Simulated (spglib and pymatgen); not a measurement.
BiSCl in Pnma

Space group Pnma (No. 62); a = 7.8280 Å, b = 3.9955 Å, c = 10.3947 Å, α = β = γ = 90.00°

```tsv
atom	site	symmetry	x	y	z
Bi	4c	.m.	0.1293	0.2500	0.1323
S	4c	.m.	0.3185	0.2500	0.4587
Cl	4c	.m.	0.0281	0.2500	0.7036
```

Expand the sites to the full conventional cell.

12 atoms, in fractional coordinates:

| atom | x | y | z |
|---|---|---|---|
| Bi | 0.1293 | 0.2500 | 0.1323 |
| Bi | 0.3707 | 0.7500 | 0.6323 |
| Bi | 0.6293 | 0.2500 | 0.3677 |
| Bi | 0.8707 | 0.7500 | 0.8677 |
| S | 0.1815 | 0.7500 | 0.9587 |
| S | 0.3185 | 0.2500 | 0.4587 |
| S | 0.6815 | 0.7500 | 0.5413 |
| S | 0.8185 | 0.2500 | 0.0413 |
| Cl | 0.0281 | 0.2500 | 0.7036 |
| Cl | 0.4719 | 0.7500 | 0.2036 |
| Cl | 0.5281 | 0.2500 | 0.7964 |
| Cl | 0.9719 | 0.7500 | 0.2964 |

The structure is the DFT-relaxed one (GGA, GGA+U or r2SCAN) of Materials Project entry mp-23318. Analysis: spglib and pymatgen, 0.01 Å.
